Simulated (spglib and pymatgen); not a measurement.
Ca₃(SiAs₂)₂ structure problem

```cif
data_As16Ca12Si8
_chemical_formula_sum 'Ca12 Si8 As16'
_space_group_name_H-M_alt 'P 1'
_space_group_IT_number 1
_cell_length_a 7.29465
_cell_length_b 17.71115
_cell_length_c 7.15572
_cell_angle_alpha 90.000
_cell_angle_beta 111.678
_cell_angle_gamma 90.000
loop_
_space_group_symop_operation_xyz
  'x, y, z'
loop_
_atom_site_label
_atom_site_type_symbol
_atom_site_fract_x
_atom_site_fract_y
_atom_site_fract_z
_atom_site_occupancy
Ca1 Ca 0.25480 0.93990 0.01170 1
Ca2 Ca 0.74520 0.06010 0.98830 1
Ca3 Ca 0.74520 0.43990 0.48830 1
Ca4 Ca 0.25480 0.56010 0.51170 1
Ca5 Ca 0.73870 0.94040 0.49750 1
Ca6 Ca 0.26130 0.05960 0.50250 1
Ca7 Ca 0.26130 0.44040 0.00250 1
Ca8 Ca 0.73870 0.55960 0.99750 1
Ca9 Ca 0.21860 0.81610 0.51320 1
Ca10 Ca 0.78140 0.18390 0.48680 1
Ca11 Ca 0.78140 0.31610 0.98680 1
Ca12 Ca 0.21860 0.68390 0.01320 1
Si1 Si 0.68450 0.74020 0.57990 1
Si2 Si 0.31550 0.25980 0.42010 1
Si3 Si 0.31550 0.24020 0.92010 1
Si4 Si 0.68450 0.75980 0.07990 1
Si5 Si 0.21240 0.37030 0.52930 1
Si6 Si 0.78760 0.62970 0.47070 1
Si7 Si 0.78760 0.87030 0.97070 1
Si8 Si 0.21240 0.12970 0.02930 1
As1 As 0.49660 0.80280 0.27180 1
As2 As 0.50340 0.19720 0.72820 1
As3 As 0.50340 0.30280 0.22820 1
As4 As 0.49660 0.69720 0.77180 1
As5 As 0.96100 0.68710 0.27790 1
As6 As 0.03900 0.31290 0.72210 1
As7 As 0.03900 0.18710 0.22210 1
As8 As 0.96100 0.81290 0.77790 1
As9 As 0.99180 0.93830 0.24810 1
As10 As 0.00820 0.06170 0.75190 1
As11 As 0.00820 0.43830 0.25190 1
As12 As 0.99180 0.56170 0.74810 1
As13 As 0.50220 0.93190 0.75840 1
As14 As 0.49780 0.06810 0.24160 1
As15 As 0.49780 0.43190 0.74160 1
As16 As 0.50220 0.56810 0.25840 1
```

Q: Find the space group, the conventional cell and the occupied Wyckoff positions.

A: Monoclinic, point group 2/m, Pearson symbol mP36; the primitive cell holds 36 atoms. Sites, in one of the equivalent choices of origin:

Space group P2₁/c (No. 14); a = 7.295 Å, b = 17.711 Å, c = 7.156 Å, α = γ = 90.00°, β = 111.68°

```
atom  site  symmetry       x       y       z
----  ----  --------  ------  ------  ------
Ca      4e         1  0.2548  0.9399  0.0117
Ca      4e         1  0.2613  0.4404  0.0025
Ca      4e         1  0.2186  0.6839  0.0132
Si      4e         1  0.3155  0.2598  0.4201
Si      4e         1  0.2124  0.1297  0.0293
As      4e         1  0.5034  0.3028  0.2282
As      4e         1  0.0390  0.1871  0.2221
As      4e         1  0.0082  0.4383  0.2519
As      4e         1  0.4978  0.0681  0.2416
```

Structure: Materials Project mp-540696, relaxed with DFT. Worked out with spglib and pymatgen to 0.01 Å.
